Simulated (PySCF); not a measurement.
Gas-phase reaction: 2 C2F4 + 2 CH + 4 HF ⇌ 3 CH2FCF3

Method: PySCF energies plus ideal-gas RRHO corrections (1 bar). † marks an energy on the PBE0/def2-TZVP geometry and frequencies; other levels use their own. Open shells (unrestricted): CH (multiplicity 2, electronic degeneracy 4); the rest are closed-shell singlets. Spin-orbit splitting is ignored; it lowers the true energy and changes the entropy of CH. B3LYP is the form with VWN-RPA correlation. The harmonic model lacks anharmonicity and excited electronic states, which grow with temperature; levels with a mode under 35 cm⁻¹ are left out. Internal rotation in CH2FCF3 is treated as a harmonic vibration of one conformer, which makes the entropy rough. Warning, spin contamination: CH (B3LYP/def2-TZVP†, BLYP/def2-TZVP†, PBE/def2-SVP, PBE/def2-TZVP†, PBE0/def2-QZVP†, PBE0/def2-SVP†, PBE0/def2-TZVP, LDA/def2-TZVP†, ωB97M-V/def2-TZVP†, ωB97X-V/def2-TZVP†).

```
level               ΔE electronic, kJ  ΔH°(298 K), kJ  ΔS°(298 K), J/K  ΔG°(600 K), kJ
------------------  -----------------  --------------  ---------------  --------------
B3LYP/def2-TZVP†                -1542           -1465             -709           -1033
BLYP/def2-TZVP†                 -1485           -1408             -709            -975
PBE/def2-SVP                    -1771           -1696             -710           -1263
PBE/def2-TZVP†                  -1613           -1537             -709           -1104
PBE0/def2-QZVP†                 -1603           -1526             -709           -1094
PBE0/def2-SVP†                  -1770           -1693             -709           -1261
PBE0/def2-TZVP                  -1636           -1560             -709           -1127
LDA/def2-TZVP†                  -1881           -1804             -709           -1372
ωB97M-V/def2-TZVP†              -1623           -1546             -709           -1114
ωB97X-V/def2-TZVP†              -1655           -1578             -709           -1146
```
ΔH° is lowest at LDA/def2-TZVP† and highest at BLYP/def2-TZVP†. No reference value is set beside these.
